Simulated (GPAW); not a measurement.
# Screening of a field by Mg/Ag(110), part 2 of 2

Aim: the dipole that a field along the normal induces in Mg/Ag(110).

GPAW 26.7.0; GPAW, PAW setups; slab in vacuum, relaxation (the session's first sound run).

So far. Step 8 (Field on): The dipole is now 0.120 e Å, against 0.050 in the run without a field. Step 9 (In a field): The dipole is now 0.190 e Å, against 0.050 in the run without a field.

### Step 10. Field on

run.py reads:

```python
import json
import numpy as np
from ase import Atoms
from gpaw import GPAW, PW
from gpaw.external import ConstantElectricField

slab = Atoms(
    ['Ag', 'Ag', 'Ag', 'Ag', 'Ag', 'Mg'],
    positions=[
        [0.00000, 0.00000, 9.00000],
        [2.04500, 1.44603, 10.44603],
        [0.00000, 0.00000, 11.89207],
        [2.04500, 1.44603, 13.38281],
        [0.00000, 0.00000, 14.97973],
        [2.04500, 1.44603, 16.31533]],
    cell=[[4.09, 0.0, 0.0], [0.0, 2.89207, 0.0], [0.0, 0.0, 25.44093]],
    pbc=[True, True, False])

slab.calc = GPAW(mode=PW(400), xc='PBE', kpts={'size': (8, 11, 1), 'gamma': True},
                 occupations={'name': 'fermi-dirac', 'width': 0.1}, nbands='200%',
                 convergence={'density': 1e-05}, maxiter=200,
                 poissonsolver={'dipolelayer': 'xy'},
                 external=ConstantElectricField(0.3, [0, 0, 1]),
                 symmetry={'tolerance': 1e-3}, txt='slab.txt')
result = {}
energy = slab.get_potential_energy()
fermi = slab.calc.get_fermi_level()
v = slab.calc.get_electrostatic_potential().mean((0, 1)) - fermi
n = slab.calc.get_pseudo_density().mean((0, 1))
L = slab.cell[2, 2]
z = np.arange(len(v)) * L / len(v)
low, high = slab.positions[:, 2].min(), slab.positions[:, 2].max()
below, above = np.interp([low - 6.8, high + 6.8], z, v)
slopes = [np.interp(x, z, np.gradient(v, z)) for x in (low - 6.8, high + 6.8)]
eps = np.array([[slab.calc.get_eigenvalues(k, s) for k in range(len(slab.calc.get_ibz_k_points()))]
                for s in range(slab.calc.get_number_of_spins())]) - fermi
top, bottom = eps[eps < 0].max(), eps[eps > 0].min()
dipole = slab.get_dipole_moment()[2]
print(f'energy {energy:.4f} eV, Fermi level {fermi:.4f} eV, dipole {dipole:.5f} e A')
print(f'potential 6.8 A off the faces, from the Fermi level: lower {below:.4f} eV, upper {above:.4f} eV')
print(f'slope of the potential there: lower {slopes[0]:.5f}, upper {slopes[1]:.5f} eV/A')
print(f'nearest levels on the mesh: {top:.4f} and {bottom:.4f} eV')
print('magnetic moment', round(slab.get_magnetic_moment(), 3))
result.update(energy=energy, fermi=fermi, dipole=dipole, below=below, above=above, slopes=slopes, edges=[top, bottom],
              z=z.tolist(), v=v.tolist(), n=n.tolist(), positions=slab.positions.tolist(),
              forces=slab.get_forces(apply_constraint=False).tolist(), moments=slab.get_magnetic_moments().tolist())
json.dump(result, open('result.json', 'w'))
```

Command:

```bash
$ OMP_NUM_THREADS=1 OPENBLAS_NUM_THREADS=1 python run.py
```

Elapsed: 11 min, on 1 thread of Arm Neoverse V2, shared host; peak memory 0.67 GiB.

The electrostatic potential energy of an electron (without an applied field's), less the Fermi level, planar mean oscillates, so the rows of the table below give means over windows of 1 Å about each position, cut where the curve ends. Its maxima inside the range that stand out by 2 % of the span (Å: eV): 2.0: 5.81, 9.8: -3.66, 11.1: -4.27, 12.6: -4.18, 14.2: -3.60, 15.8: -6.10. Its minima: 9.0: -10.3, 10.5: -11.1, 11.9: -11.6, 13.4: -11.9, 15.1: -13.1, 16.3: -8.14.

Electrostatic potential energy of an electron (without an applied field's), less the Fermi level, planar mean against z; means over each step:

z (Å), electrostatic potential energy of an electron (without an applied field's), less the Fermi level, planar mean (eV) and a bar from the least value:
```
        0        5.1 #############################
        1        5.8 ##############################
        2        5.8 ##############################
        3        5.8 ##############################
        4        5.8 ##############################
        5        5.8 ##############################
        6        5.8 ##############################
        7        5.5 ##############################
        8        2.7 ########################
        9       -7.6 ######
       10       -6.8 #######
       11       -6.7 #######
       12       -9.1 ###
       13       -7.9 #####
       14       -6.2 ########
       15      -10.7 
       16       -7.1 #######
       17       -2.8 ##############
       18        1.2 ######################
       19        1.8 #######################
       20        1.8 #######################
       21        1.8 #######################
       22        1.8 #######################
       23        1.8 #######################
       24        1.8 #######################
       25        2.1 #######################
```

The dipole is now 0.259 e Å, against 0.050 in the run without a field.

### Step 11. The series

The members are put on one axis.

This step: induced dipole against applied field (GPAW 26.7.0).

Table of dipole along the normal by field:

```tsv
field (V/Å)	dipole along the normal (e·Å)
-0.200	-0.0898
-0.100	-0.0195
-0.050	0.0153
0.000	0.0503
0.050	0.0852
0.100	0.120
0.200	0.190
0.300	0.259
```

### Step 12. A changed run

One more run, with changed settings.

This step: GPAW, PAW setups; slab in vacuum (GPAW 26.7.0).

run.py, as its differences from that of step 10:

```diff
@@ -4,3 +4,2 @@
 from gpaw import GPAW, PW
-from gpaw.external import ConstantElectricField
 
@@ -18,7 +17,6 @@
 
-slab.calc = GPAW(mode=PW(400), xc='PBE', kpts={'size': (8, 11, 1), 'gamma': True},
+slab.calc = GPAW(mode=PW(400), xc='pbe96', kpts={'size': (8, 11, 1), 'gamma': True},
                  occupations={'name': 'fermi-dirac', 'width': 0.1}, nbands='200%',
-                 convergence={'density': 1e-05}, maxiter=200,
+                 convergence={'density': 1e-05}, maxiter=75,
                  poissonsolver={'dipolelayer': 'xy'},
-                 external=ConstantElectricField(0.3, [0, 0, 1]),
                  symmetry={'tolerance': 1e-3}, txt='slab.txt')
```

It took 0.64 s on 1 thread; peak memory 0.1 GiB.

The run ended with an error.

The program's message: “NameError: Unknown functional: pbe96.”

The change that led to it: xc = "pbe96".

### Step 13. Results

```json
{"work function, upper and lower face": "3.472 and 4.241 eV", "dipole along the normal": "0.0503 e Å", "induced dipole per field": "0.698 e Å per V/Å", "out-of-plane polarisability per area, α/(ε0 A)": "10.7 Å"}
```

**Reading.** The field induces 0.698 e Å per V/Å, a polarisable thickness α/(ε0 A) of 10.7 Å beside 7.32 Å between the outermost nuclei. A perfect conductor would give the distance between its two image planes; a dielectric of thickness t gives t(1 - 1/ε). The two faces differ by 0.77 eV, the step that the slab's dipole makes (e p/(ε0 A) gives 0.77 eV), so the dipole layer is needed. The induced dipole is linear in the field over this range. The cell of 11.8 Å² holds one Mg, started on one chosen site; other sites and coverages weren't tried. The in-plane lattice was kept as typed, which isn't the functional's own and leaves some strain; spin-orbit coupling and temperature are left out.

[Logs are printed without paths, hosts, clocks, repeated set-up lines and the standing remarks that a program may print on its own settings, such as how far it seeks lower states.]

[Hosts, paths, dates, database ids (printed as entryN), source tags and the programs' standing remarks are cut or masked in the printed files.]
